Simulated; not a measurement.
Band structure of Ge3Pd (P1, 4 atoms in the cell).

```yaml
crystal:
  lattice:
    - [4.14202, 0.00000, 0.00000]
    - [0.00000, 4.14202, 0.00000]
    - [0.00000, 0.00000, 4.14202]
  atoms:
    - { symbol: Ge, position: [0.00127, 0.49998, 0.50067] }
    - { symbol: Ge, position: [0.50090, 0.99991, 0.50202] }
    - { symbol: Ge, position: [0.50431, 0.49968, 0.00060] }
    - { symbol: Pd, position: [0.99351, 0.00042, 0.99671] }
```

Level of theory: PBEsol, PAW files made with PBE (plane waves).

Settings: basis.ecutwfc = 30.9 Ry; kpoints.mp_grid.grid = 5 5 5; hamiltonian.xc = pbesol; hamiltonian.pseudopotentials = {kind: paw} (the program's default PAW files); scf.occupations.method = gaussian; scf.occupations.width = 0.02 Ry; kpoints.band_path.npoints = 8.

The starting cell comes from a database of computed structures (which also holds hypothetical and non-ambient phases and stackings), without a prior relaxation at this level. Its atoms were displaced at random from the sites of space group no. 221. Spin polarisation is off.

Levels in eV from the Fermi level, bands 27 to 34:
| point | 27 | 28 | 29 | 30 | 31 | 32 | 33 | 34 |
|---|---|---|---|---|---|---|---|---|
| Γ | -2.44 | -2.44 | -1.35 | -1.35 | 1.01 | 3.19 | 3.19 | 3.20 |
| X | -2.18 | -0.10 | -0.10 | 0.18 | 0.19 | 0.53 | 1.02 | 2.91 |
| M | -1.89 | -1.86 | 0.05 | 0.29 | 1.16 | 1.16 | 2.66 | 2.66 |
| R | -2.08 | -2.08 | -1.37 | -1.37 | -1.37 | -0.15 | 7.64 | 7.64 |

Bands cross the Fermi level along this path, so the cell is metallic at this level.

Keys are those of the program.
